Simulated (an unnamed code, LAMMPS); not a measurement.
# A vacancy of O at several sites of amorphous 50SiO2-50GeO2 (mol %) (96 atoms), part 3 of 3

At which site of amorphous 50SiO2-50GeO2 (mol %) (96 atoms) does a vacancy of O cost least, and what about the site decides it?

unnamed code; Kohn-Sham DFT, PBE, PAW (set soft_2), plane waves.

The cell: 16 Si, 16 Ge and 64 O. The quench rate of 50 K/ps is many orders above laboratory rates. The starting topology of bonds comes from the classical model. The Brillouin zone is sampled at Γ only, in a cell whose shortest periodic width is 11 Å.

So far. Step 6 (Vacancy of O, site O91): The relaxation converged after 5 steps, 0.133 eV below its start, with a largest force component of 0.047 eV/Å.

## Step 7: Vacancy of O, site O45

The site has 2 bonded neighbours (SiGe) at 1.72 Å on average. 

The input, input.yaml:

```yaml
crystal:
  lattice:
    - [11.4145, 0.0, 0.0]
    - [0.0, 11.4145, 0.0]
    - [0.0, 0.0, 11.4145]
  atoms:
    [... atom lines 1 to 41 left out ...]
    - { symbol: O, position: [0.66495, 0.54746, 0.82991] }
    - { symbol: O, position: [0.37405, 0.02812, 0.46534] }
    - { symbol: O, position: [0.18682, 0.73802, 0.78814] }
    - { symbol: O, position: [0.86835, 0.66477, 0.78868] }
    - { symbol: O, position: [0.88425, 0.71871, 0.37164] }
    - { symbol: O, position: [0.41607, 0.91563, 0.82555] }
    - { symbol: O, position: [0.10775, 0.88051, 0.11837] }
    [... atom lines 49 to 95 left out ...]
kpoints:
  mp_grid: { grid: [1, 1, 1] }
hamiltonian:
  xc: pbe
scf:
  occupations: { method: fermi_dirac, width: 0.025 }
output:
  forces: true
  eigenvalues: true
relax:
  f_tol: 0.05
  max_steps: 90
```

Launch:

```sh
> dft run input.yaml --threads 4 --pin off --max-ram 8192MiB --backend cpu --events-out ev --progress --plain --runs-dir out
```

Numbers of over 12 decimals in the logs are rounded to 6 here.

What it wrote:

```text
[...]
Crystal: 95 atoms, lattice volume = 1487.204 Å³
Basis set: ecut = 420 eV, 28991 PW (Γ), exchange–correlation on 160×160×160 points (8 copies of the dense FFT grid, shifted against one another)
Bands: 428, of which v1, the nominal top of the filled ones, is band 333 counted from 1 (332 counted from 0)
Symmetry: 1 space group operations
[...]
k-points: 1
[...]
SCF iter   1: F=—  HF=-114680.667808 eV  |F-HF|=—  |Δ(HF+E_count)|=         —  Δρ=2.65e-3  dr2=1.36e-1  ethr=1.77e-3  ⟨swp⟩=5.0  Hψ=1716  notcnv=0  defer=79
[...]
SCF iter   5: F=—  HF=-114680.664057 eV  |F-HF|=—  |Δ(HF+E_count)|=   1.03e-4  Δρ=9.39e-5  dr2=1.05e-4  ethr=5.98e-8  ⟨swp⟩=2.0  Hψ=644  notcnv=0  defer=88
SCF iter   6: F=-114680.664052 eV  HF=-114680.664052 eV  |F-HF|=2.35e-7  |Δ(HF+E_count)|=   4.43e-6  Δρ=2.42e-5  dr2=6.09e-6  ethr=9.38e-9  ⟨swp⟩=11.0  Hψ=2325  notcnv=0
SCF 1 converged in 6 iterations: F = -114680.664052 eV  dr2 = 6.09e-6
[...]
relax step   1: F+E_penalty+E_count = -114680.66405221 eV  Δ(F+E_penalty+E_count) = +0.000e0 eV  max|allowed force component| = 2.368e0 eV/Å  Δτ_max = 0.0000 Å  (6 SCF iters, dr2 threshold 6.25e-5 eV, accepted)
[...]
relax step   2: F+E_penalty+E_count = -114681.04752346 eV  Δ(F+E_penalty+E_count) = -3.835e-1 eV  max|allowed force component| = 8.385e-1 eV/Å  Δτ_max = 0.1939 Å  (6 SCF iters, dr2 threshold 1.00e-4 eV, accepted)
[...]
relax step   3: F+E_penalty+E_count = -114681.12266865 eV  Δ(F+E_penalty+E_count) = -7.515e-2 eV  max|allowed force component| = 8.249e-1 eV/Å  Δτ_max = 0.1905 Å  (6 SCF iters, dr2 threshold 4.39e-5 eV, accepted)
relax step   4: F+E_penalty+E_count = -114681.04564620 eV  Δ(F+E_penalty+E_count) = +7.702e-2 eV  max|allowed force component| = 7.833e-1 eV/Å  Δτ_max = 0.2000 Å  (6 SCF iters, dr2 threshold 8.53e-5 eV, rejected (line search))
relax step   5: F+E_penalty+E_count = -114681.19600739 eV  Δ(F+E_penalty+E_count) = -7.334e-2 eV  max|allowed force component| = 4.259e-1 eV/Å  Δτ_max = 0.1000 Å  (9 SCF iters, accepted)
relax step   6: F+E_penalty+E_count = -114681.22965403 eV  Δ(F+E_penalty+E_count) = -3.365e-2 eV  max|allowed force component| = 9.486e-2 eV/Å  Δτ_max = 0.1000 Å  (6 SCF iters, dr2 threshold 4.83e-5 eV, accepted)
relax step   7: F+E_penalty+E_count = -114681.23141132 eV  Δ(F+E_penalty+E_count) = -1.757e-3 eV  max|allowed force component| = 8.424e-2 eV/Å  Δτ_max = 0.0542 Å  (8 SCF iters, accepted)
[...]
relax step   8: F+E_penalty+E_count = -114681.23506225 eV  Δ(F+E_penalty+E_count) = -3.651e-3 eV  max|allowed force component| = 2.916e-2 eV/Å  Δτ_max = 0.0599 Å  (8 SCF iters, accepted)
SCF converged after 8 iterations
Free energy (F): -114681.235062 eV
[...]
Internal energy: -114681.235062 eV  (E = F + TS)
E sigma→0 (E₀):  -114681.235062 eV
Fermi energy:    3.423338 eV
[...]
Σ components = -114681.235062   (vs F -114681.235062, Δ=0.00e0)
--- Forces (eV/Å), atoms counted from 1 ---
  atom   1  Si     0.01638773     0.00761451    -0.01629672
  atom   2  Si    -0.00960625     0.01585535     0.00743746
  atom   3  Si     0.00512394     0.02916261    -0.00542881
  atom   4  Si    -0.00717370     0.00072121    -0.00080947
[...]
atom  95  O      0.00332204    -0.00979924    -0.00358256
  max |Σ_I F_I| component: 1.10e-4 eV/Å
--- Band table (eV) ---
[...]
--- Relaxed structure (8 steps of the walk, 7 accepted, 0 SCFs on fresh bases) ---
  F+E_penalty+E_count = -114681.23506225 eV   max|allowed force component| = 2.916e-2 eV/Å
  atoms:
    - { symbol: Si, position: [0.283778, 0.666806, 0.351672] }
    - { symbol: Si, position: [0.671625, 0.154862, 0.865232] }
    - { symbol: Si, position: [0.169918, 0.679931, 0.914747] }
    - { symbol: Si, position: [0.943634, 0.633495, 0.069403] }
[...]
- { symbol: O, position: [0.676944, 0.225469, 0.989937] }
```

Run time: 95 s. Hardware: 4 threads of Intel Xeon at 2.60GHz (Ice Lake), shared host; peak memory 2.1 GiB.

The relaxation converged after 8 steps, 0.571 eV below its start, with a largest force component of 0.029 eV/Å.

## Step 8: Vacancy of O, site O93

The site has 2 bonded neighbours (Si2) at 1.65 Å on average. 

Input and log are left out; they have the form of those shown for this kind of step.

Run time: 99 s. Hardware: 4 threads of Intel Xeon at 2.60GHz (Ice Lake), shared host; peak memory 2.1 GiB.

The relaxation converged after 9 steps, 0.334 eV below its start, with a largest force component of 0.016 eV/Å.

## Step 9: Vacancy of O, site O65

The site has 2 bonded neighbours (SiGe) at 1.73 Å on average. 

Input and log are left out; they have the form of those shown for this kind of step.

It took 95 s on 4 threads of Intel Xeon at 2.60GHz (Ice Lake), shared host; peak memory 2.1 GiB; 5.9 min of CPU time.

The relaxation converged after 8 steps, 0.248 eV below its start, with a largest force component of 0.048 eV/Å.

The surroundings of the place of the removed atom, after relaxation: 10 atoms, nearest first, with positions taken from that point. Atoms keep their numbers of the cell before the removal, where the removed atom was number 65.

```
atom      x      y      z  distance (Å)  bonds
Ge19   0.83  -0.67   1.09          1.52      3
Si10  -0.92   1.22  -0.36          1.57      3
 O46  -1.77   1.49   0.96          2.51      2
 O57  -0.04   2.53  -0.82          2.66      2
 O45  -2.02   0.91  -1.54          2.70      2
 O69  -0.19  -1.52   2.36          2.82      2
 O83   1.99  -2.00   0.57          2.88      2
 O76   1.97   0.30   2.14          2.92      2
 O85   2.63  -0.80  -1.77          3.27      2
 O44   1.81   2.60   0.95          3.30      2
```

The column of bonds counts only the pairs O-Ge within 2.23 Å, O-Si within 2.08 Å; other neighbours, such as metal atoms beside each other in a compound, aren't counted, and periodic images can show an atom twice.

The largest move is 0.28 Å, by Ge19.

## Step 10: Vacancy of O, site O61

The site has 2 bonded neighbours (Si2) at 1.62 Å on average. 

Input and log are left out; they have the form of those shown for this kind of step.

Wall time 1.7 min (4 threads of Intel Xeon at 2.60GHz (Ice Lake), shared host); peak memory 2.1 GiB.

The relaxation converged after 9 steps, 1.01 eV below its start, with a largest force component of 0.016 eV/Å.

The surroundings of the place of the removed atom, after relaxation: 10 atoms, nearest first, with positions taken from that point. Atoms keep their numbers of the cell before the removal, where the removed atom was number 61.

```
atom      x      y      z  distance (Å)  bonds
 Si9   0.60   1.07  -0.18          1.24      4
Si15  -0.91  -0.88  -0.42          1.33      4
 O40   2.05   0.76   0.63          2.28      2
 O89  -0.75  -2.13   0.64          2.35      2
 O52   0.87   1.56  -1.71          2.47      2
 O64  -0.06   2.43   0.50          2.48      2
 O49  -2.43  -0.20  -0.50          2.49      2
 O37  -0.70  -1.69  -1.85          2.60      2
 O39  -0.84  -1.44   3.06          3.48      2
 Si1  -0.56  -2.76   2.13          3.53      4
```

The column of bonds counts only the pairs O-Ge within 2.23 Å, O-Si within 2.08 Å, Si-Si within 2.51 Å; other neighbours, such as metal atoms beside each other in a compound, aren't counted, and periodic images can show an atom twice.

The largest move is 0.41 Å, by O40.

## Step 11: Vacancy of O, site O48

The site has 2 bonded neighbours (Ge2) at 1.75 Å on average. 

Input and log are left out; they have the form of those shown for this kind of step.

Elapsed: 92 s, on 4 threads of Intel Xeon at 2.60GHz (Ice Lake), shared host; peak memory 2.1 GiB.

The relaxation converged after 8 steps, 0.898 eV below its start, with a largest force component of 0.037 eV/Å.

## Step 12: Vacancy of O, site O62

The site has 2 bonded neighbours (SiGe) at 1.69 Å on average. 

input.yaml, the sections that differ from step 7:

```yaml
crystal:
  lattice:
    - [11.4145, 0.0, 0.0]
    - [0.0, 11.4145, 0.0]
    - [0.0, 0.0, 11.4145]
  atoms:
    [... atom lines 1 to 58 left out ...]
    - { symbol: O, position: [0.87671, 0.3076, 0.12738] }
    - { symbol: O, position: [0.77655, 0.33392, 0.4136] }
    - { symbol: O, position: [0.33083, 0.91269, 0.16508] }
    - { symbol: O, position: [0.74025, 0.87857, 0.25684] }
    - { symbol: O, position: [0.33966, 0.15, 0.21327] }
    - { symbol: O, position: [0.02981, 0.51382, 0.70971] }
    - { symbol: O, position: [0.57745, 0.19417, 0.41527] }
    [... atom lines 66 to 95 left out ...]
# kpoints, hamiltonian, scf, output, relax: as in step 7
```

What it wrote:

```text
[...]
Crystal: 95 atoms, lattice volume = 1487.204 Å³
Basis set: ecut = 420 eV, 28991 PW (Γ), exchange–correlation on 160×160×160 points (8 copies of the dense FFT grid, shifted against one another)
Bands: 428, of which v1, the nominal top of the filled ones, is band 333 counted from 1 (332 counted from 0)
Symmetry: 1 space group operations
[...]
k-points: 1
[...]
SCF iter   1: F=—  HF=-114680.597406 eV  |F-HF|=—  |Δ(HF+E_count)|=         —  Δρ=2.89e-3  dr2=1.71e-1  ethr=1.77e-3  ⟨swp⟩=5.0  Hψ=1644  notcnv=0  defer=78
[...]
SCF iter   5: F=—  HF=-114680.598239 eV  |F-HF|=—  |Δ(HF+E_count)|=   1.09e-4  Δρ=1.09e-4  dr2=1.51e-4  ethr=1.36e-7  ⟨swp⟩=2.0  Hψ=627  notcnv=0  defer=88
SCF iter   6: F=-114680.598276 eV  HF=-114680.598275 eV  |F-HF|=1.78e-6  |Δ(HF+E_count)|=   3.56e-5  Δρ=3.26e-5  dr2=1.22e-5  ethr=9.38e-9  ⟨swp⟩=12.0  Hψ=2272  notcnv=0
SCF 1 converged in 6 iterations: F = -114680.598276 eV  dr2 = 1.22e-5
[...]
relax step   1: F+E_penalty+E_count = -114680.59827631 eV  Δ(F+E_penalty+E_count) = +0.000e0 eV  max|allowed force component| = 3.203e0 eV/Å  Δτ_max = 0.0000 Å  (6 SCF iters, dr2 threshold 6.25e-5 eV, accepted)
[...]
relax step   2: F+E_penalty+E_count = -114681.27204682 eV  Δ(F+E_penalty+E_count) = -6.738e-1 eV  max|allowed force component| = 1.654e0 eV/Å  Δτ_max = 0.1947 Å  (6 SCF iters, dr2 threshold 1.00e-4 eV, accepted)
[...]
relax step   3: F+E_penalty+E_count = -114681.64655679 eV  Δ(F+E_penalty+E_count) = -3.745e-1 eV  max|allowed force component| = 5.033e-1 eV/Å  Δτ_max = 0.1947 Å  (6 SCF iters, dr2 threshold 1.00e-4 eV, accepted)
relax step   4: F+E_penalty+E_count = -114681.83884279 eV  Δ(F+E_penalty+E_count) = -1.923e-1 eV  max|allowed force component| = 5.741e-1 eV/Å  Δτ_max = 0.2000 Å  (6 SCF iters, dr2 threshold 2.35e-5 eV, accepted)
relax step   5: F+E_penalty+E_count = -114681.90103491 eV  Δ(F+E_penalty+E_count) = -6.219e-2 eV  max|allowed force component| = 2.317e-1 eV/Å  Δτ_max = 0.0894 Å  (6 SCF iters, dr2 threshold 3.05e-5 eV, accepted)
relax step   6: F+E_penalty+E_count = -114681.93378971 eV  Δ(F+E_penalty+E_count) = -3.275e-2 eV  max|allowed force component| = 2.786e-1 eV/Å  Δτ_max = 0.2000 Å  (7 SCF iters, dr2 threshold 8.74e-6 eV, accepted)
relax step   7: F+E_penalty+E_count = -114681.96157844 eV  Δ(F+E_penalty+E_count) = -2.779e-2 eV  max|allowed force component| = 2.329e-1 eV/Å  Δτ_max = 0.0925 Å  (6 SCF iters, dr2 threshold 1.26e-5 eV, accepted)
relax step   8: F+E_penalty+E_count = -114681.97103923 eV  Δ(F+E_penalty+E_count) = -9.461e-3 eV  max|allowed force component| = 5.836e-2 eV/Å  Δτ_max = 0.0652 Å  (6 SCF iters, dr2 threshold 3.79e-5 eV, accepted)
[...]
relax step   9: F+E_penalty+E_count = -114681.97478781 eV  Δ(F+E_penalty+E_count) = -3.749e-3 eV  max|allowed force component| = 3.110e-2 eV/Å  Δτ_max = 0.0338 Å  (8 SCF iters, accepted)
SCF converged after 8 iterations
Free energy (F): -114681.974788 eV
[...]
Internal energy: -114681.974788 eV  (E = F + TS)
E sigma→0 (E₀):  -114681.974788 eV
Fermi energy:    3.450589 eV
[...]
Σ components = -114681.974788   (vs F -114681.974788, Δ=0.00e0)
--- Forces (eV/Å), atoms counted from 1 ---
  atom   1  Si    -0.01216140    -0.00209511     0.00044899
  atom   2  Si     0.00643650    -0.00030824    -0.01032224
  atom   3  Si     0.00561845     0.00566061     0.00569971
  atom   4  Si    -0.00066248    -0.01287663     0.00049994
[...]
atom  95  O     -0.00279490     0.00779591     0.00766502
  max |Σ_I F_I| component: 1.15e-4 eV/Å
--- Band table (eV) ---
[...]
--- Relaxed structure (9 steps of the walk, 9 accepted, 0 SCFs on fresh bases) ---
  F+E_penalty+E_count = -114681.97478781 eV   max|allowed force component| = 3.110e-2 eV/Å
  atoms:
    - { symbol: Si, position: [0.274794, 0.668869, 0.351529] }
    - { symbol: Si, position: [0.662008, 0.156053, 0.864218] }
    - { symbol: Si, position: [0.179738, 0.679295, 0.916774] }
    - { symbol: Si, position: [0.950198, 0.631746, 0.067692] }
[...]
- { symbol: O, position: [0.673923, 0.232281, 0.985861] }
```

It took 1.7 min on 4 threads; peak memory 2.1 GiB; 6.4 min of CPU time.

The relaxation converged after 9 steps, 1.38 eV below its start, with a largest force component of 0.031 eV/Å.

## Step 13: Vacancy of O, site O68

The site has 2 bonded neighbours (SiGe) at 1.71 Å on average. 

Input and log are left out; they have the form of those shown for this kind of step.

It took 2.4 min on 4 threads of Intel Xeon at 2.60GHz (Ice Lake), shared host; peak memory 2.1 GiB; 9 min of CPU time.

The relaxation converged after 13 steps, 0.750 eV below its start, with a largest force component of 0.022 eV/Å.

The surroundings of the place of the removed atom, after relaxation: 10 atoms, nearest first, with positions taken from that point. Atoms keep their numbers of the cell before the removal, where the removed atom was number 68.

```
atom      x      y      z  distance (Å)  bonds
Ge30  -1.15  -0.59  -0.14          1.30      4
 Si5   0.33   1.41   0.62          1.58      4
 O55  -0.32  -1.76  -1.25          2.18      2
 O34   0.67   2.28  -0.69          2.48      2
 O87   1.75   1.35   1.45          2.65      2
 O75  -0.92   2.15   1.42          2.74      2
 O35  -1.10  -0.07   2.51          2.74      2
 O82  -2.68   0.27  -0.70          2.78      2
 O70  -1.99  -1.95   0.77          2.89      2
 O80   2.47  -1.16   1.38          3.06      2
```

The column of bonds counts only the pairs O-Ge within 2.23 Å, O-Si within 2.08 Å, Ge-Si within 2.61 Å; other neighbours, such as metal atoms beside each other in a compound, aren't counted, and periodic images can show an atom twice.

The largest move is 1.12 Å, by O88.

## Step 14: The sites compared

All these cells hold the same atoms, so their energies can be compared with no chemical potential.

```
site  neighbours  mean distance (Å)  atoms within 6 Å  energy over the best site (eV)  before relaxation (eV)  gain on relaxing (eV)
 O48         Ge2               1.75                56                            0.00                    0.04                   0.90
 O62        SiGe               1.69                60                            0.67                    1.19                   1.38
 O91         Ge2               1.78                59                            0.72                    0.00                   0.13
 O68        SiGe               1.71                58                            1.24                    1.13                   0.75
 O45        SiGe               1.72                60                            1.41                    1.12                   0.57
 O65        SiGe               1.73                56                            1.99                    1.38                   0.25
 O61         Si2               1.62                60                            2.42                    2.57                   1.01
 O89         Si2               1.64                53                            2.45                    2.43                   0.83
 O93         Si2               1.65                57                            2.97                    2.45                   0.33
```

Neighbours are those of the relaxed host within 2.23 Å (O-Ge), 2.08 Å (O-Si); other pairs aren't counted.

## Step 15: Findings

The cheapest site is O48 (2 neighbours, Ge2); the dearest, O93 (2 neighbours, Si2), costs 3.0 eV more. The make-up of the first shell tracks the energy: each Ge neighbour changes it by about -1.14 eV, over 3 kinds of shell. Relaxation changes the order: the best site before relaxing was O91.

**Limits.** Defects are neutral and interact with their images. The defect cells ran without spin polarisation, so cut bonds can't carry moments. In a disordered cell the relaxation can also rearrange atoms far from the site. Only 9 of the 64 O sites were tried; unless symmetry makes the others alike to these, a cheaper one may exist. The stress is far from hydrostatic: its diagonal is -4.8, -2.1, 1.6 GPa, compression counted positive. The pressure of -1.8 GPa means that a free cell would contract at this level.

The DFT runs together took 17 min of wall time.

[Logs are printed without paths, hosts, clocks, repeated set-up lines and the standing remarks that a program may print on its own settings, such as how far it seeks lower states.]

[Hosts, paths, dates, database ids (printed as entryN), source tags and the programs' standing remarks are cut or masked in the printed files.]
